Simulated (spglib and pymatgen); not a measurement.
Space group P6₃/mmc (No. 194); a = b = 5.292 Å, c = 8.722 Å, α = β = 90.00°, γ = 120.00°

| atom | site | symmetry | x | y | z |
|---|---|---|---|---|---|
| Lu | 4f | 3m. | 0.3333 | 0.6667 | 0.0630 |
| Tc | 2a | -3m. | 0.0000 | 0.0000 | 0.0000 |
| Tc | 6h | mm2 | 0.3444 | 0.1722 | 0.2500 |

Which reflections appear in the electron diffraction pattern down [011]?

one of each Friedel pair, out to 0.91 1/Å (kinematic intensities, thin crystal, no double diffraction; above 0.5 % of the strongest):

```tsv
hkl	g (1/Å)	d (Å)	I (%)
100	0.218	4.583	0.7
200	0.436	2.291	22
1 -2 2	0.442	2.262	100
2 -2 2	0.493	2.028	16
0 2 -2	0.493	2.028	16
3 -2 2	0.621	1.610	1.5
1 2 -2	0.621	1.610	1.5
300	0.655	1.528	22
2 -3 3	0.672	1.488	25
1 -3 3	0.672	1.488	25
4 -3 3	0.859	1.165	17
1 3 -3	0.859	1.165	17
400	0.873	1.146	5.8
2 -4 4	0.884	1.131	25
3 -4 4	0.911	1.098	2.8
1 -4 4	0.911	1.098	2.8
```

The structure is the DFT-relaxed one (GGA, GGA+U or r2SCAN) of Materials Project entry mp-1095487. Worked out with spglib and pymatgen to 0.01 Å.
